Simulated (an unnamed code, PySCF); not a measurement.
This PySCF input computes a CCSD(T)/cc-pVDZ energy:

```python
from pyscf import gto, scf, mp, cc as ccmod

mol = gto.M(
    atom='''
    B    -0.00000000   -0.00000000   -0.81583074
    N     0.00000000    0.00000000    0.38359461
    H     0.00000000    0.00000000    1.39399142
    ''',
    basis='cc-pvdz',
    charge=1,
    spin=0,
    verbose=4,
)

mf = scf.RHF(mol)
mf.conv_tol = 1e-10
mf.max_cycle = 100
mf.kernel()
mp2 = mp.MP2(mf, frozen=2).run()
cc = ccmod.CCSD(mf, frozen=2)
cc.max_cycle = 100
cc.kernel()
et = cc.ccsd_t()
print(f'E(CCSD(T)) = {cc.e_tot + et:.9f}')
```

**Question.** Write an input for the same energy in the unnamed code and say what it gives.

**Answer.** 
Input for the unnamed code:
```yaml
crystal:
  periodic: [false, false, false]
  atoms:
    - {symbol: B, position_ang: [-0.00000000, -0.00000000, -0.81583074]}
    - {symbol: N, position_ang: [0.00000000, 0.00000000, 0.38359461]}
    - {symbol: H, position_ang: [0.00000000, 0.00000000, 1.39399142]}
basis:
  gaussian:
    orbitals: cc-pVDZ
total_charge: 1
magnetization: {spin_polarized: false}
correlation: {method: ccsd_t, electrons: outside_noble_gas}
```
It gives -79.46893 Eh, and PySCF -79.46893 Eh, a difference of 0.00 mEh.

It need not be the lowest isomer of its formula.
